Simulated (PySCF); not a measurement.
Gas-phase reaction: Ga2H6 + 4 GaCl3 → 6 GaHCl2

Computed with PySCF and rigid-rotor harmonic-oscillator thermochemistry at 1 bar. † marks an energy on the PBE0/def2-TZVP geometry and frequencies; other levels use their own. CCSD(T) freezes the core. All species are closed-shell singlets. Ga: all electrons, no relativistic terms. Ga2H6, GaHCl2: computed as isolated molecules; such fragments, hydroxides, amides, oligomers or adducts are transient or little studied in the gas. CCSD(T) isn't extrapolated to the basis-set limit.

```csv
level,"ΔH°(298 K), kJ"
BLYP/def2-TZVP†,…
CCSD(T)/def2-SVP†,32
PBE/def2-SVP,…
PBE0/def2-QZVP†,…
PBE0/def2-TZVP,14
r2SCAN/def2-TZVP†,25
LDA/def2-TZVP†,51
```

**Question.** Complete the blanks.

**Answer.** 
- BLYP/def2-TZVP†, ΔH°(298 K), kJ: -25
- PBE/def2-SVP, ΔH°(298 K), kJ: 12
- PBE0/def2-QZVP†, ΔH°(298 K), kJ: 10
